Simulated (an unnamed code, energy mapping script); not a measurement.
# Ni2H: J from the energies of magnetic orders

Wanted: the magnetic order of Ni2H, its couplings and an estimate of its ordering temperature, by PBE.

Calculated with the unnamed code; PBE; plane waves, collinear spin, no spin–orbit coupling.

Most raw output is cut from this account.

## (1) Starting point

Symmetry: P-3m1, No. 164, trigonal system. Conventional cell: a = 2.643 Å, b = 2.643 Å, c = 4.308 Å, α = 90.00°, β = 90.00°, γ = 120.00°. Ni has 3 H at 1.83 Å nearest. Nearest to H lie 6 Ni at 1.83 Å. Farther neighbours are not listed.

No correction acts on the open shell here, which makes this the cheap baseline.

## (2) A first run with parallel moments

One run in the crystal's own cell, under PBE with U = 5.4 eV on Ni d, ortho-atomic projectors, shows which elements keep a moment. Transition or f elements with 0.3 μB or more enter the spin model; moments induced on other atoms do not.

input.yaml

```yaml
crystal:
  lattice:
    - [2.643, 0.0, 0.0]
    - [-1.3215, 2.288905142, 0.0]
    - [0.0, 0.0, 4.308]
  atoms:
    - { symbol: Ni, position: [0.333333333, 0.666666667, 0.233], spin: 1.0 }
    - { symbol: Ni, position: [0.666666667, 0.333333333, 0.767], spin: 1.0 }
    - { symbol: H, position: [0.0, 0.0, 0.0] }
magnetization:
  spin_polarized: true
kpoints:
  mp_grid: { grid: [17, 17, 9] }
hamiltonian:
  xc: pbe
  hubbard:
    sites: [{ species: Ni, l: d, u_eff: 5.4 }]
    projectors: ortho-atomic
scf:
  occupations: { method: fermi_dirac, width: 0.1 }
output:
  eigenvalues: true
```

Started as:

```sh
dft run input.yaml --threads 4 --pin off --max-ram 8192MiB --backend cpu --events-out ev --progress --plain --runs-dir out
```

The job ended after 3.8 min (4 threads of Arm Neoverse V2, shared host; peak memory 5.1 GiB; 15 min of CPU time).

Spin moment in the sphere by atom:

```csv
atom,spin moment in the sphere (μB)
Ni1,0.822
Ni2,0.822
H3,-0.004
```

The run ends ferromagnetic; Ni carries the moments.

## (3) Parallel start in cell A (3 atoms)

The parallel order is the zero of energy for this cell and mesh.

Changes to input.yaml since step 2:

```diff
@@ -15,5 +15,2 @@
   xc: pbe
-  hubbard:
-    sites: [{ species: Ni, l: d, u_eff: 5.4 }]
-    projectors: ortho-atomic
 scf:
@@ -22 +19,5 @@
   eigenvalues: true
+  write_density: true
+  write_potential: true
+  elf: true
+  volumetric_format: npy
```

Wall time 6.9 s (4 threads); peak memory 0.53 GiB.

Spin moment in the sphere by atom:

```csv
atom,spin moment in the sphere (μB)
Ni1,0.227
Ni2,0.227
H3,-0.004
```

The run ends ferromagnetic.

Spin density in the ac plane at fractional y = 0.000, with atoms of H within 0.2 Å of it.

Ten even steps from '_' (-0.43 × 1e-2 e/Å³) to '@' (1.89 × 1e-2 e/Å³):
```
____________________________
____........::::::........__
__......::--==++==--::......
____....::==##@@##==::....__
____....--++%%@@%%++--....__
____....--++**##**++--....__
____....::--======--::....__
____......::::::::::::....__
______....................__
______..................____
____________________________
______..................____
____....................____
____....::::::::::::......__
____....::--======--::....__
____....--++**##**++--....__
____....--++%%@@%%++--....__
____....::==##@@##==::....__
__......::--==++==--::......
____........::::::........__
____________________________
____________________________
```
Columns run along a (2.6 Å), rows up along c (4.3 Å). Atoms in or near the plane, at fractional coordinates: H at (0.00, 0.00).

ELF in the ac plane at fractional y = 0.000, with atoms of H within 0.2 Å of it. It is the smooth field of the valence electrons, not physical close to the nuclei.

Values, 22 rows by 14 columns:
```
0.96 0.94 0.82 0.53 0.31 0.22 0.20 0.20 0.20 0.22 0.31 0.53 0.82 0.94
0.87 0.82 0.62 0.36 0.22 0.17 0.17 0.17 0.17 0.17 0.22 0.36 0.62 0.82
0.61 0.55 0.39 0.23 0.17 0.16 0.18 0.19 0.18 0.16 0.17 0.24 0.39 0.55
0.39 0.35 0.26 0.18 0.16 0.18 0.20 0.21 0.20 0.18 0.16 0.18 0.26 0.35
0.29 0.27 0.21 0.16 0.16 0.19 0.21 0.22 0.21 0.19 0.16 0.16 0.21 0.27
0.25 0.24 0.20 0.16 0.16 0.18 0.20 0.21 0.20 0.18 0.16 0.16 0.20 0.24
0.24 0.23 0.20 0.17 0.16 0.17 0.18 0.19 0.18 0.17 0.16 0.17 0.20 0.23
0.23 0.23 0.21 0.18 0.16 0.16 0.16 0.16 0.16 0.16 0.16 0.18 0.21 0.23
0.22 0.22 0.22 0.20 0.18 0.17 0.16 0.16 0.16 0.17 0.18 0.20 0.22 0.22
0.22 0.22 0.22 0.22 0.22 0.21 0.21 0.21 0.21 0.21 0.22 0.22 0.22 0.22
0.23 0.23 0.23 0.23 0.24 0.24 0.25 0.25 0.25 0.24 0.24 0.23 0.23 0.23
0.22 0.22 0.22 0.22 0.22 0.21 0.21 0.21 0.21 0.21 0.22 0.22 0.22 0.22
0.22 0.22 0.22 0.20 0.18 0.17 0.16 0.16 0.16 0.17 0.18 0.20 0.22 0.22
0.23 0.23 0.21 0.18 0.16 0.16 0.16 0.16 0.16 0.16 0.16 0.18 0.21 0.23
0.24 0.23 0.20 0.17 0.16 0.17 0.18 0.19 0.18 0.17 0.16 0.17 0.20 0.23
0.25 0.24 0.20 0.16 0.16 0.18 0.20 0.21 0.20 0.18 0.16 0.16 0.20 0.24
0.29 0.27 0.21 0.16 0.16 0.19 0.21 0.22 0.21 0.19 0.16 0.16 0.21 0.27
0.39 0.35 0.26 0.18 0.16 0.18 0.20 0.21 0.20 0.18 0.16 0.18 0.26 0.35
0.61 0.55 0.39 0.24 0.17 0.16 0.18 0.19 0.18 0.16 0.17 0.23 0.39 0.55
0.87 0.82 0.62 0.36 0.22 0.17 0.17 0.17 0.17 0.17 0.22 0.36 0.62 0.82
0.96 0.94 0.82 0.53 0.31 0.22 0.20 0.20 0.20 0.22 0.31 0.53 0.82 0.94
0.98 0.96 0.87 0.60 0.36 0.26 0.23 0.23 0.23 0.26 0.36 0.60 0.87 0.96
```
Columns run along a (2.6 Å), rows up along c (4.3 Å). Atoms in or near the plane, at fractional coordinates: H at (0.00, 0.00).

## (4) Order 2: compensated +−, cell A of 3 atoms

Reversing part of the moments probes the couplings between the two sets.

input.yaml, the sections that differ from step 3:

```yaml
crystal:
  lattice:
    - [2.643, 0.0, 0.0]
    - [-1.3215, 2.288905142, 0.0]
    - [0.0, 0.0, 4.308]
  atoms:
    - { symbol: Ni, position: [0.333333333, 0.666666667, 0.233], spin: 1.0 }
    - { symbol: Ni, position: [0.666666667, 0.333333333, 0.767], spin: -1.0 }
    - { symbol: H, position: [0.0, 0.0, 0.0] }
# magnetization, kpoints, hamiltonian, scf, output: as in step 3
```

It took 41 s on 4 threads; peak memory 0.61 GiB; 2.7 min of CPU time.

Spin moment in the sphere by atom:

```csv
atom,spin moment in the sphere (μB)
Ni1,-0.227
Ni2,-0.227
H3,0.004
```

The run ends ferromagnetic, not as typed: a moment turned or collapsed in the SCF or in the program's search for a lower state.

Spin density in the ac plane at fractional y = 0.000, with atoms of H within 0.2 Å of it.

Ten even steps from '0' (-1.89 × 1e-2 e/Å³) to '9' (0.43 × 1e-2 e/Å³):
```
99999999999999
99888877788889
98887654567888
99887520257889
99886410146889
99886432346889
99887655567889
99888777777889
99988888888889
99988888888899
99999999999999
99988888888899
99888888888899
99887777778889
99887655567889
99886432346889
99886410146889
99887520257889
98887654567888
99888877788889
99999999999999
99999999999999
```
Columns run along a (2.6 Å), rows up along c (4.3 Å). Atoms in or near the plane, at fractional coordinates: H at (0.00, 0.00).

ELF in the ac plane at fractional y = 0.000, with atoms of H within 0.2 Å of it. It is the smooth field of the valence electrons, not physical close to the nuclei.

Values, 22 rows by 14 columns:
```
0.96 0.94 0.82 0.53 0.31 0.22 0.20 0.20 0.20 0.22 0.31 0.53 0.82 0.94
0.87 0.82 0.62 0.36 0.22 0.17 0.17 0.17 0.17 0.17 0.22 0.36 0.62 0.82
0.61 0.55 0.39 0.23 0.17 0.16 0.18 0.19 0.18 0.16 0.17 0.24 0.39 0.55
0.39 0.35 0.26 0.18 0.16 0.18 0.20 0.21 0.20 0.18 0.16 0.18 0.26 0.35
0.29 0.27 0.21 0.16 0.16 0.19 0.21 0.22 0.21 0.19 0.16 0.16 0.21 0.27
0.25 0.24 0.20 0.16 0.16 0.18 0.20 0.21 0.20 0.18 0.16 0.16 0.20 0.24
0.24 0.23 0.20 0.17 0.16 0.17 0.18 0.19 0.18 0.17 0.16 0.17 0.20 0.23
0.23 0.23 0.21 0.18 0.16 0.16 0.16 0.16 0.16 0.16 0.16 0.18 0.21 0.23
0.22 0.22 0.22 0.20 0.18 0.17 0.16 0.16 0.16 0.17 0.18 0.20 0.22 0.22
0.22 0.22 0.22 0.22 0.22 0.21 0.21 0.21 0.21 0.21 0.22 0.22 0.22 0.22
0.23 0.23 0.23 0.23 0.24 0.24 0.25 0.25 0.25 0.24 0.24 0.23 0.23 0.23
0.22 0.22 0.22 0.22 0.22 0.21 0.21 0.21 0.21 0.21 0.22 0.22 0.22 0.22
0.22 0.22 0.22 0.20 0.18 0.17 0.16 0.16 0.16 0.17 0.18 0.20 0.22 0.22
0.23 0.23 0.21 0.18 0.16 0.16 0.16 0.16 0.16 0.16 0.16 0.18 0.21 0.23
0.24 0.23 0.20 0.17 0.16 0.17 0.18 0.19 0.18 0.17 0.16 0.17 0.20 0.23
0.25 0.24 0.20 0.16 0.16 0.18 0.20 0.21 0.20 0.18 0.16 0.16 0.20 0.24
0.29 0.27 0.21 0.16 0.16 0.19 0.21 0.22 0.21 0.19 0.16 0.16 0.21 0.27
0.39 0.35 0.26 0.18 0.16 0.18 0.20 0.21 0.20 0.18 0.16 0.18 0.26 0.35
0.61 0.55 0.39 0.24 0.17 0.16 0.18 0.19 0.18 0.16 0.17 0.23 0.39 0.55
0.87 0.82 0.62 0.36 0.22 0.17 0.17 0.17 0.17 0.17 0.22 0.36 0.62 0.82
0.96 0.94 0.82 0.53 0.31 0.22 0.20 0.20 0.20 0.22 0.31 0.53 0.82 0.94
0.98 0.96 0.87 0.60 0.36 0.26 0.23 0.23 0.23 0.26 0.36 0.60 0.87 0.96
```
Columns run along a (2.6 Å), rows up along c (4.3 Å). Atoms in or near the plane, at fractional coordinates: H at (0.00, 0.00).

## (5) Another try at this order

The input is changed once more, to see how this run answers a poor choice.

input.yaml

```yaml
crystal:
  lattice:
    - [2.643, 0.0, 0.0]
    - [-1.3215, 2.288905142, 0.0]
    - [0.0, 0.0, 4.308]
  atoms:
    - { symbol: Xx, position: [0.333333333, 0.666666667, 0.233], spin: 1.0 }
    - { symbol: Ni, position: [0.666666667, 0.333333333, 0.767], spin: -1.0 }
    - { symbol: H, position: [0.0, 0.0, 0.0] }
magnetization:
  spin_polarized: true
kpoints:
  mp_grid: { grid: [17, 17, 9] }
hamiltonian:
  xc: pbe
scf:
  occupations: { method: fermi_dirac, width: 0.1 }
  max_iter: 75
output:
  eigenvalues: true
```

Wall time 0.02 s (4 threads); peak memory 0.02 GiB.

The run ended with an error.

The program's message: “Error: YAML parse error: error: line 7 column 17: `Xx` is not an element symbol (H … Og, case-exact)”

The change that led to it: crystal.atoms[0].symbol = "Xx".

## (6) Parallel start in cell B (6 atoms)

A new cell needs its own zero of energy.

input.yaml

```yaml
crystal:
  lattice:
    - [-2.643, 0.0, 0.0]
    - [0.0, 4.577810284, 0.0]
    - [1.3215, -2.288905142, -4.308]
  atoms:
    - { symbol: Ni, position: [0.8835, 0.216833334, 0.767], spin: 1.0 }
    - { symbol: Ni, position: [0.3835, 0.716833333, 0.767], spin: 1.0 }
    - { symbol: Ni, position: [0.1165, 0.783166666, 0.233], spin: 1.0 }
    - { symbol: Ni, position: [0.6165, 0.283166667, 0.233], spin: 1.0 }
    - { symbol: H, position: [0.0, 0.0, 0.0] }
    - { symbol: H, position: [0.5, 0.5, 0.0] }
magnetization:
  spin_polarized: true
kpoints:
  mp_grid: { grid: [15, 10, 15] }
hamiltonian:
  xc: pbe
scf:
  occupations: { method: fermi_dirac, width: 0.1 }
output:
  eigenvalues: true
```

The job ended after 61 s (4 threads; peak memory 2 GiB; 3.6 min of CPU time).

The run ends ferromagnetic. For each magnetic atom its energy differs from the parallel run of the first cell by -0.01 meV, an error that one common reference would have brought in.

## (7) Run 4 (compensated +−−+; cell B, 6 atoms)

input.yaml, the sections that differ from step 6:

```yaml
crystal:
  lattice:
    - [-2.643, 0.0, 0.0]
    - [0.0, 4.577810284, 0.0]
    - [1.3215, -2.288905142, -4.308]
  atoms:
    - { symbol: Ni, position: [0.8835, 0.216833334, 0.767], spin: 1.0 }
    - { symbol: Ni, position: [0.3835, 0.716833333, 0.767], spin: -1.0 }
    - { symbol: Ni, position: [0.1165, 0.783166666, 0.233], spin: -1.0 }
    - { symbol: Ni, position: [0.6165, 0.283166667, 0.233], spin: 1.0 }
    - { symbol: H, position: [0.0, 0.0, 0.0] }
    - { symbol: H, position: [0.5, 0.5, 0.0] }
# magnetization, kpoints, hamiltonian, scf, output: as in step 6
```

It took 1.8 min on 4 threads; peak memory 2.7 GiB.

The run ends non-magnetic, not as typed: a moment turned or collapsed in the SCF or in the program's search for a lower state.

## (8) Run 5 (compensated +−+−; cell B, 6 atoms)

input.yaml, the sections that differ from step 7:

```yaml
crystal:
  lattice:
    - [-2.643, 0.0, 0.0]
    - [0.0, 4.577810284, 0.0]
    - [1.3215, -2.288905142, -4.308]
  atoms:
    - { symbol: Ni, position: [0.8835, 0.216833334, 0.767], spin: 1.0 }
    - { symbol: Ni, position: [0.3835, 0.716833333, 0.767], spin: -1.0 }
    - { symbol: Ni, position: [0.1165, 0.783166666, 0.233], spin: 1.0 }
    - { symbol: Ni, position: [0.6165, 0.283166667, 0.233], spin: -1.0 }
    - { symbol: H, position: [0.0, 0.0, 0.0] }
    - { symbol: H, position: [0.5, 0.5, 0.0] }
# magnetization, kpoints, hamiltonian, scf, output: as in step 7
```

The job ended after 3 min (4 threads; peak memory 2 GiB).

The run ends ferromagnetic, not as typed: a moment turned or collapsed in the SCF or in the program's search for a lower state.

## (9) Run 6 (uncompensated +++−; cell B, 6 atoms)

Changes to input.yaml since step 8:

```diff
@@ -7,3 +7,3 @@
     - { symbol: Ni, position: [0.8835, 0.216833334, 0.767], spin: 1.0 }
-    - { symbol: Ni, position: [0.3835, 0.716833333, 0.767], spin: -1.0 }
+    - { symbol: Ni, position: [0.3835, 0.716833333, 0.767], spin: 1.0 }
     - { symbol: Ni, position: [0.1165, 0.783166666, 0.233], spin: 1.0 }
```

Wall time 2.3 min (4 threads); peak memory 2.1 GiB.

The run ends ferromagnetic, not as typed: a moment turned or collapsed in the SCF or in the program's search for a lower state.

## (10) Parallel start in cell C (6 atoms)

This run holds the same structure in another cell (b 4.578 → 4.308 Å, c 5.054 → 4.578 Å, α 116.9 → 90.0°, β 105.2 → 90.0°).

input.yaml, the sections that differ from step 9:

```yaml
crystal:
  lattice:
    - [-2.643, 0.0, 0.0]
    - [0.0, 0.0, -4.308]
    - [0.0, -4.577810284, 0.0]
  atoms:
    - { symbol: Ni, position: [0.500000001, 0.767, 0.166666666], spin: 1.0 }
    - { symbol: Ni, position: [0.0, 0.767, 0.666666666], spin: 1.0 }
    - { symbol: Ni, position: [0.0, 0.233, 0.333333334], spin: 1.0 }
    - { symbol: Ni, position: [0.499999999, 0.233, 0.833333334], spin: 1.0 }
    - { symbol: H, position: [0.5, 0.0, 0.5] }
    - { symbol: H, position: [0.0, 0.0, 0.0] }
kpoints:
  mp_grid: { grid: [14, 9, 9] }
# magnetization, hamiltonian, scf, output: as in step 9
```

Elapsed: 32 s, on 4 threads; peak memory 1.3 GiB.

The run ends ferromagnetic. For each magnetic atom its energy differs from the parallel run of the first cell by -0.02 meV, an error that one common reference would have brought in.

## (11) Compensated +−−+ start in cell C (6 atoms)

input.yaml, the sections that differ from step 10:

```yaml
crystal:
  lattice:
    - [-2.643, 0.0, 0.0]
    - [0.0, 0.0, -4.308]
    - [0.0, -4.577810284, 0.0]
  atoms:
    - { symbol: Ni, position: [0.500000001, 0.767, 0.166666666], spin: 1.0 }
    - { symbol: Ni, position: [0.0, 0.767, 0.666666666], spin: -1.0 }
    - { symbol: Ni, position: [0.0, 0.233, 0.333333334], spin: -1.0 }
    - { symbol: Ni, position: [0.499999999, 0.233, 0.833333334], spin: 1.0 }
    - { symbol: H, position: [0.5, 0.0, 0.5] }
    - { symbol: H, position: [0.0, 0.0, 0.0] }
# magnetization, kpoints, hamiltonian, scf, output: as in step 10
```

Wall time 2.7 min (4 threads); peak memory 4.6 GiB.

The run ends ferromagnetic, not as typed: a moment turned or collapsed in the SCF or in the program's search for a lower state.

## (12) Mapping onto a Heisenberg model

Each energy difference is a sum of couplings weighted by the pairs that the order reverses. A few near shells are fitted to the differences by least squares. Energies are those extrapolated to zero occupation width, not the free energies F.

The orders that converged (zero: parallel moments in the same cell):

```csv
order,atoms,energy (meV a magnetic atom),moments (μB),moments kept as typed
parallel in cell A,3,0.00,0.23,yes
compensated +− in cell A (typed; ended ferromagnetic),3,0.00,0.23,no
parallel in cell B,6,0.00,0.23,yes
compensated +−−+ in cell B (typed; ended non-magnetic),6,2.23,0.00,no
compensated +−+− in cell B (typed; ended ferromagnetic),6,0.00,0.23,no
uncompensated +++− in cell B (typed; ended ferromagnetic),6,0.00,0.23,no
parallel in cell C,6,0.00,0.23,yes
compensated +−−+ in cell C (typed; ended ferromagnetic),6,0.00,0.23,no
```

No pair of orders in one cell converged with its signs kept, so no coupling can be fitted.

## (13) Results

| Property | Result |
| --- | --- |
| couplings | not obtained |

**Reading.** No pair of a parallel and an opposed order came out as typed: 0 of 8 runs did not finish, and those that did end ferromagnetic and non-magnetic. That shows what these starts end on, not which order is the ground state.

[Logs and program files are shortened in this print: banners, set-up blocks, solver, clock and traceback lines can be left out without a mark of their own.]

[Logs are printed without paths, hosts, clocks, repeated set-up lines and the standing remarks that a program may print on its own settings, such as how far it seeks lower states.]

[Hosts, paths, dates, database ids (printed as entryN), source tags and the programs' standing remarks are cut or masked in the printed files.]

[Where a cell is said to come from a database of computed structures, the database is the Materials Project.]
